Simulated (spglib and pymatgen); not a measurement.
# Cs4FeO3 in P-1

Space group P-1 (No. 2); a = 7.061 Å, b = 7.119 Å, c = 9.998 Å, α = 80.72°, β = 71.49°, γ = 64.22°

```json
[
 {"atom": "Cs", "site": "2i", "symmetry": "1", "x": "0.0217", "y": "0.2536", "z": "0.4042"},
 {"atom": "Cs", "site": "2i", "symmetry": "1", "x": "0.2057", "y": "0.2033", "z": "0.0103"},
 {"atom": "Cs", "site": "2i", "symmetry": "1", "x": "0.2697", "y": "0.6488", "z": "0.1474"},
 {"atom": "Cs", "site": "2i", "symmetry": "1", "x": "0.4392", "y": "0.2121", "z": "0.6217"},
 {"atom": "Fe", "site": "2i", "symmetry": "1", "x": "0.6855", "y": "0.2053", "z": "0.2361"},
 {"atom": "O", "site": "2i", "symmetry": "1", "x": "0.1332", "y": "0.0147", "z": "0.6697"},
 {"atom": "O", "site": "2i", "symmetry": "1", "x": "0.4525", "y": "0.1784", "z": "0.2039"},
 {"atom": "O", "site": "2i", "symmetry": "1", "x": "0.7352", "y": "0.4445", "z": "0.1743"}
]
```

Q: How many optical modes are there at Γ, of which symmetry, and which show in IR and Raman spectra?

A: Point group -1, 16 atoms in the primitive cell, 48 modes. Γ = 24Ag + 24Au. Acoustic: 3Au. IR active: 21Au. Raman active: 24Ag. Silent: none. (Labels as in phonopy's character tables, standard setting.)

The structure is the DFT-relaxed one (GGA, GGA+U or r2SCAN) of Materials Project entry mp-1205381. Analysis: spglib and pymatgen, 0.01 Å.
